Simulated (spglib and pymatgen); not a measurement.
## Nd2NiPtO6: one structure

An unreduced description of a crystal follows.

```cif
data_Nd4Ni2O12Pt2
_chemical_formula_sum 'Nd4 Ni2 O12 Pt2'
_space_group_name_H-M_alt 'P 1'
_space_group_IT_number 1
_cell_length_a 9.57843
_cell_length_b 7.97906
_cell_length_c 5.47987
_cell_angle_alpha 133.376
_cell_angle_beta 55.154
_cell_angle_gamma 113.105
loop_
_space_group_symop_operation_xyz
  'x, y, z'
loop_
_atom_site_label
_atom_site_type_symbol
_atom_site_fract_x
_atom_site_fract_y
_atom_site_fract_z
_atom_site_occupancy
Nd1 Nd 0.34495 0.47334 0.59088 1
Nd2 Nd 0.34301 0.97334 0.55522 1
Nd3 Nd 0.84495 0.10894 0.22648 1
Nd4 Nd 0.84301 0.60894 0.19082 1
Ni1 Ni 0.59398 0.04114 0.89085 1
Ni2 Ni 0.09398 0.54114 0.39085 1
O1 O 0.64643 0.34347 0.94391 1
O2 O 0.04153 0.84347 0.94245 1
O3 O 0.64798 0.83813 0.32547 1
O4 O 0.54153 0.73881 0.83779 1
O5 O 0.34467 0.57414 0.27761 1
O6 O 0.03998 0.33813 0.55021 1
O7 O 0.34329 0.07414 0.07009 1
O8 O 0.53998 0.24415 0.45623 1
O9 O 0.14798 0.74415 0.23149 1
O10 O 0.84329 0.50814 0.50409 1
O11 O 0.84467 0.00814 0.71161 1
O12 O 0.14643 0.23881 0.83925 1
Pt1 Pt 0.59398 0.54114 0.89085 1
Pt2 Pt 0.09398 0.04114 0.39085 1
```

What is the symmetry of this crystal? Give space group, standard cell and sites.

Monoclinic, point group 2/m, Pearson symbol mP20; the primitive cell holds 20 atoms. Sites, in one of the equivalent choices of origin:

Space group P2₁/c (No. 14); a = 5.4799 Å, b = 5.7997 Å, c = 9.5784 Å, α = γ = 90.00°, β = 124.85°

```
atom  site  symmetry       x       y       z
----  ----  --------  ------  ------  ------
Nd      4e         1  0.2322  0.4322  0.2510
Ni      2d        -1  0.5000  0.0000  0.5000
Pt      2a        -1  0.0000  0.0000  0.0000
O       4e         1  0.3538  0.0330  0.2493
O       4e         1  0.1376  0.2030  0.4460
O       4e         1  0.7493  0.1977  0.0524
```

Structure: Materials Project mp-1209936, relaxed with DFT. (spglib and pymatgen; tolerance 0.01 Å.)
